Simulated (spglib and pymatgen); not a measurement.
Space group C222₁ (No. 20); a = 10.069 Å, b = 14.322 Å, c = 7.445 Å, α = β = γ = 90.00°

| atom | site | symmetry | x | y | z |
|---|---|---|---|---|---|
| Eu | 4a | 2.. | 0.2386 | 0.0000 | 0.0000 |
| Eu | 8c | 1 | 0.3673 | 0.3724 | 0.0613 |
| Eu | 4b | .2. | 0.0000 | 0.3646 | 0.2500 |
| Eu | 4b | .2. | 0.0000 | 0.6379 | 0.2500 |
| B | 8c | 1 | 0.1981 | 0.7878 | 0.0312 |
| B | 4a | 2.. | 0.6305 | 0.0000 | 0.0000 |
| Cl | 4b | .2. | 0.0000 | 0.0519 | 0.2500 |
| O | 4a | 2.. | 0.4911 | 0.0000 | 0.0000 |
| O | 8c | 1 | 0.3311 | 0.1912 | 0.0076 |
| O | 8c | 1 | 0.1472 | 0.2992 | 0.0127 |
| O | 8c | 1 | 0.1966 | 0.4998 | 0.1628 |
| O | 8c | 1 | 0.1191 | 0.8529 | 0.1171 |

Q: List the spots of the zero-order Laue zone for the beam along [1 -1 0].

A: one of each Friedel pair, out to 0.42 1/Å (kinematic intensities, thin crystal, no double diffraction; above 0.5 % of the strongest):

```json
[
 {"hkl": "110", "g (1/Å)": "0.121", "d (Å)": "8.237", "I (%)": "2.9"},
 {"hkl": "111", "g (1/Å)": "0.181", "d (Å)": "5.523", "I (%)": "4.0"},
 {"hkl": "1 1 -1", "g (1/Å)": "0.181", "d (Å)": "5.523", "I (%)": "4.0"},
 {"hkl": "220", "g (1/Å)": "0.243", "d (Å)": "4.118", "I (%)": "5.3"},
 {"hkl": "002", "g (1/Å)": "0.269", "d (Å)": "3.723", "I (%)": "32"},
 {"hkl": "221", "g (1/Å)": "0.277", "d (Å)": "3.604", "I (%)": "2.1"},
 {"hkl": "2 2 -1", "g (1/Å)": "0.277", "d (Å)": "3.604", "I (%)": "2.1"},
 {"hkl": "112", "g (1/Å)": "0.295", "d (Å)": "3.392", "I (%)": "25"},
 {"hkl": "1 1 -2", "g (1/Å)": "0.295", "d (Å)": "3.392", "I (%)": "25"},
 {"hkl": "222", "g (1/Å)": "0.362", "d (Å)": "2.762", "I (%)": "8.3"},
 {"hkl": "2 2 -2", "g (1/Å)": "0.362", "d (Å)": "2.762", "I (%)": "8.3"},
 {"hkl": "330", "g (1/Å)": "0.364", "d (Å)": "2.746", "I (%)": "92"},
 {"hkl": "331", "g (1/Å)": "0.388", "d (Å)": "2.576", "I (%)": "6.5"},
 {"hkl": "3 3 -1", "g (1/Å)": "0.388", "d (Å)": "2.576", "I (%)": "6.5"},
 {"hkl": "113", "g (1/Å)": "0.421", "d (Å)": "2.376", "I (%)": "19"},
 {"hkl": "1 1 -3", "g (1/Å)": "0.421", "d (Å)": "2.376", "I (%)": "19"}
]
```

Structure: Materials Project mp-1202692, relaxed with DFT. Worked out with spglib and pymatgen to 0.01 Å.
